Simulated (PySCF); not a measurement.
Gas-phase reaction: SnH3Cl + 2 N2 + HCl → SnCl2 + 2 N2H2

Energies from PySCF, thermal terms from the rigid-rotor harmonic-oscillator model, ideal gas at 1 bar. † marks an energy on the PBE0/def2-TZVP geometry and frequencies; other levels use their own. MP2 freezes the core. All species are closed-shell singlets. Sn: scalar-relativistic def2 core potential, no spin-orbit coupling. SnH3Cl: computed as isolated molecules; such fragments, hydroxides, amides, oligomers or adducts are transient or little studied in the gas. MP2 isn't extrapolated to the basis-set limit; its ΔH°(298 K) is 380.5 kJ in def2-SVP and 334.1 kJ in def2-TZVPP. The harmonic model lacks anharmonicity and excited electronic states, which grow with temperature; levels with a mode under 35 cm⁻¹ are left out. Soft modes under 120 cm⁻¹ make the harmonic entropy rough for SnCl2.

ΔH° and ΔS° at 298 K: MP2/def2-SVP† 381 kJ, -104 J/K; MP2/def2-TZVPP† 334 kJ, -104 J/K; PBE/def2-SVP 210 kJ, -104 J/K; PBE/def2-TZVP† 222 kJ, -104 J/K.

Task: With the heat capacities included, give log10 K (1 bar) at 1000, 1400, 1600, 2000, 2500 K from MP2/def2-SVP†, MP2/def2-TZVPP†, PBE/def2-SVP, PBE/def2-TZVP†.

Result: 
| T (K) | MP2/def2-SVP† | MP2/def2-TZVPP† | PBE/def2-SVP | PBE/def2-TZVP† |
|---|---|---|---|---|
| 1000 | -25.9 | -23.5 | -17.0 | -17.6 |
| 1400 | -20.5 | -18.7 | -14.1 | -14.6 |
| 1600 | -18.8 | -17.2 | -13.2 | -13.6 |
| 2000 | -16.4 | -15.2 | -11.9 | -12.3 |
| 2500 | -14.5 | -13.6 | -10.9 | -11.2 |
